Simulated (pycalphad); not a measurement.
**Effect of Cu content in Al-Mg-Cu**

All values are pycalphad results on the COST 507 light-alloy database (1999) (1 atm), not direct measurements. The database dates from 1999; later assessments differ in places, in temperatures and in the compounds included. Phase fractions are per mole of atoms.

| alloy | liquidus (K) | first solid | solidus (K) | phases at 625 K |
|---|---|---|---|---|
| Al-2.12Mg-0.1415Cu (wt.%) | 922 | FCC_A1 | 896 | FCC_A1 1.00 |
| Al-2.115Mg-0.5647Cu (wt.%) | 921 | FCC_A1 | 884 | FCC_A1 1.00, SPHASE under 0.01 |
| Al-2.112Mg-0.8457Cu (wt.%) | 921 | FCC_A1 | 876 | FCC_A1 0.99, SPHASE 0.01 |
| Al-2.108Mg-1.126Cu (wt.%) | 920 | FCC_A1 | 869 | FCC_A1 0.99, SPHASE 0.01 |

Database names, with the compositions (at.%) that they take in these runs: SPHASE: Al 50 Mg 25 Cu 25. FCC_A1 is fcc.
